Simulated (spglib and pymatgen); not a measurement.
Bi$_{2}$Pt: one structure

```
Bi2Pt
1.0
    6.80374     0.00000     0.00000
    0.00000     6.87114     0.00000
    0.00000     0.00000    13.50523
Bi Pt
16 8
Cartesian
  2.53677   3.70932   2.50184
  4.26697   3.16182  11.00339
  0.86510   3.16182   9.25446
  5.93864   3.70932   4.25077
  5.93864   6.59739  11.00339
  0.86510   0.27375   2.50184
  4.26697   0.27375   4.25077
  2.53677   6.59739   9.25446
  4.35160   5.54570   0.87433
  2.45214   1.32544  12.63090
  5.85401   1.32544   7.62694
  0.94973   5.54570   5.87829
  0.94973   4.76101  12.63090
  5.85401   2.11013   0.87433
  2.45214   2.11013   5.87829
  4.35160   4.76101   7.62694
  3.42099   4.58147   5.00558
  3.38275   2.28967   8.49965
  6.78462   2.28967  11.75819
  0.01912   4.58147   1.74704
  0.01912   5.72524   8.49965
  6.78462   1.14590   5.00558
  3.38275   1.14590   1.74704
  3.42099   5.72524  11.75819
```

Task: Compute the reciprocal basis b1, b2, b3 (a_i·b_j = 2π δ_ij).

Result: rows in 1/Å:
```
0.9235  0.0000  0.0000
0.0000  0.9144  0.0000
0.0000  0.0000  0.4652
```

Zone volume 0.3929 Å⁻³.

Task: How many irreducible k-points remain of a Γ-centred 4×4×2 mesh, with time reversal?

Result: 18 of 32.

Coordinates from mp-568531 of the Materials Project (computed, not measured). (spglib and pymatgen; tolerance 0.01 Å.)
